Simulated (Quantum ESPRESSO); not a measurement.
**Convergence study of the plane-wave cutoff for ZnF2 (Cmm2, 6 atoms in the cell)**

```
CELL_PARAMETERS angstrom
      4.67650     0.00000     0.00000
      0.00000     4.67650     0.00000
      0.00000     0.00000     3.11435
ATOMIC_POSITIONS crystal
  Zn 0.00000 0.00000 0.01605
  Zn 0.50000 0.50000 0.50000
  F  0.30300 0.30300 0.00000
  F  0.80300 0.19700 0.50000
  F  0.19700 0.80300 0.50000
  F  0.69700 0.69700 0.00000
```

Method of the run: PBE, PSlibrary ultrasoft (PBE) pseudopotentials (plane waves; Quantum ESPRESSO).

Base settings: ecutwfc = 55 Ry; ecutrho = 330 Ry; occupations = smearing; smearing = fd; degauss = 0.000734986 Ry; potentials = {Zn: Zn.pbe-dn-rrkjus_psl.1.0.0.UPF, F: F.pbe-n-rrkjus_psl.1.0.0.UPF}; K_POINTS = automatic 2 2 3 0 0 0; conv_thr = 1e-11 Ry; mixing_beta = 0.4.

Moved along: ecutrho.

The second cell is the first with its lattice scaled by 0.98.

The mesh stays at the base's, so the ladder's end is converged at best in this setting alone.

Only quantities that move along the ladder and can be compared are tabulated; the gap is left out on so coarse a mesh.

The count of work is k-points × plane waves × bands × iterations; it is no time. Core times come from one kind of shared machine, to one figure; runs under 30 s give none.

The starting cell has typed, rounded lattice constants, without a prior relaxation at this level. Its lattice was rescaled by up to half a per cent. One atom was moved a little off its site on purpose. In the base run, with a pressure of about 7 GPa the cell is away from its equilibrium volume at this level.

| ecutwfc | free energy less the last step's (meV/atom) | energy of the compressed cell less the first (meV/atom) | pressure (GPa) | largest difference of a force vector from the last step's (eV/Å) | count of work / last | core time / last (rough) |
|---|---|---|---|---|---|---|
| 19 Ry | 19055.57 | 1758.07 | -911.73 | 0.269 | 0.066 | – |
| 22 Ry | 8598.39 | 298.43 | -487.55 | 0.385 | 0.069 | – |
| 25 Ry | 3884.01 | -104.45 | -255.53 | 0.128 | 0.077 | – |
| 28 Ry | 1600.35 | 17.48 | -120.23 | 0.171 | 0.091 | – |
| 30 Ry | 827.63 | 109.29 | -65.75 | 0.092 | 0.11 | – |
| 33 Ry | 325.80 | 52.82 | -23.72 | 0.015 | 0.13 | – |
| 38 Ry | 80.18 | 61.11 | 3.75 | 0.015 | 0.16 | – |
| 44 Ry | 51.99 | 56.17 | 8.31 | 0.005 | 0.19 | – |
| 50 Ry | 40.69 | 55.68 | 7.56 | 0.003 | 0.24 | – |
| 55 Ry | 27.06 | 55.94 | 7.38 | 0.001 | 0.25 | – |
| 61 Ry | 14.47 | 55.32 | 7.80 | 0.001 | 0.29 | – |
| 66 Ry | 8.50 | 55.56 | 8.22 | 0.001 | 0.33 | 0.6 |
| 74 Ry | 4.83 | 55.55 | 8.53 | 0.000 | 0.42 | 0.6 |
| 82 Ry | 3.40 | 55.50 | 8.59 | 0.000 | 0.45 | 0.7 |
| 96 Ry | 1.75 | 55.51 | 8.62 | 0.000 | 0.57 | 0.8 |
| 110 Ry | 0.74 | 55.52 | 8.64 | 0.000 | 0.76 | 0.8 |
| 132 Ry | 0.00 | 55.50 | 8.68 | 0.000 | 1.0 | 1 |

State of the free energy at the end of the ladder: still drifting one way, by 1.7 meV/atom over the last two steps, so the last step is no safe reference.

Coarsest ecutwfc that holds the forces within 0.02 eV/Å of the last step, with all finer ones: 33 Ry, at 0.13 of the last step's count of work; the step before is off by 0.092 eV/Å.

Coarsest ecutwfc that holds the pressure within 1 GPa of the last step, with all finer ones: 61 Ry, at 0.29 of the last step's count of work; the step before is off by 1.3 GPa.

The energy difference between the two cells stays within 1 meV/atom of the last step's from 44 Ry on, the total only from 110 Ry on: much of the error is common to both cells and cancels.

At the lowest cutoff the pressure lies 920 GPa under the last step's, the usual sign of Pulay stress in an incomplete plane-wave basis.
